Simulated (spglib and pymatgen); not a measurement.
Space group P4₂/mbc (No. 135); a = b = 8.8020 Å, c = 6.3584 Å, α = β = γ = 90.00°

```tsv
atom	site	symmetry	x	y	z
Sn	4d	2.22	0.0000	0.5000	0.2500
Pb	8h	m..	0.1425	0.1610	0.0000
O	8h	m..	0.4039	0.1239	0.0000
O	8g	..2	0.1653	0.3347	0.2500
```

Q: How many optical modes are there at Γ, of which symmetry, and which show in IR and Raman spectra?

A: Point group 4/mmm, 28 atoms in the primitive cell, 84 modes. Γ = 5A1g + 7A2g + 7B1g + 5B2g + 9Eg + 3A1u + 5A2u + 5B1u + 3B2u + 13Eu. Acoustic: A2u + Eu. IR active: 4A2u + 12Eu. Raman active: 5A1g + 7B1g + 5B2g + 9Eg. Silent: 7A2g + 3A1u + 5B1u + 3B2u. (Labels as in phonopy's character tables, standard setting.)

Q: Which tensor components does the point group allow?

A: 
| Item | Result |
|---|---|
| Point group | 4/mmm |
| Centre of inversion | yes |
| Chiral (Sohncke) group | no |
| Spontaneous polarisation | forbidden |
| Dielectric tensor | 2 independent; non-zero ε11, ε22, ε33 |
| Piezoelectric tensor | all zero |
| Elastic tensor | 6 independent; non-zero C11, C12, C13, C22, C23, C33, C44, C55, C66 |

(Cartesian frame: a along x, b in the xy plane; Voigt indices.)

Structure: Materials Project mp-22467, relaxed with DFT. Worked out with spglib and pymatgen to 0.01 Å.
